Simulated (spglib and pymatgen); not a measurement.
## CeSb2Pd in P4/nmm

Space group P4/nmm, origin choice 1 (No. 129); a = 4.466 Å, b = 4.466 Å, c = 9.874 Å, α = 90.00°, β = 90.00°, γ = 90.00°

```tsv
atom	site	symmetry	x	y	z
Ce	2c	4mm	0.5000	0.0000	0.2535
Sb	2a	-4m2	0.0000	0.0000	0.0000
Sb	2c	4mm	0.0000	0.5000	0.3442
Pd	2b	-4m2	0.5000	0.5000	0.5000
```

In the conventional cell, repeated periodically, the Ce atom at (0.5000, 0.0000, 0.2535) of the first cell is replaced by Sc; no atom relaxes.

Question: Which space group has the crystal after this change?

Answer: Tetragonal, point group 4mm (order 8, from 16), Pearson symbol tP8. Geometry alone; nothing is said of energy. Sites in one of the equivalent settings:

Space group P4mm (No. 99); a = 4.466 Å, b = 4.466 Å, c = 9.874 Å, α = 90.00°, β = 90.00°, γ = 90.00°

| atom | site | symmetry | x | y | z |
|---|---|---|---|---|---|
| Ce | 1a | 4mm | 0.0000 | 0.0000 | 0.7465 |
| Sc | 1b | 4mm | 0.5000 | 0.5000 | 0.2535 |
| Sb | 2c | 2mm. | 0.0000 | 0.5000 | 0.0000 |
| Sb | 1a | 4mm | 0.0000 | 0.0000 | 0.3442 |
| Sb | 1b | 4mm | 0.5000 | 0.5000 | 0.6558 |
| Pd | 2c | 2mm. | 0.0000 | 0.5000 | 0.5000 |

Structure: Materials Project mp-1079881, relaxed with DFT. Worked out with spglib and pymatgen to 0.01 Å.
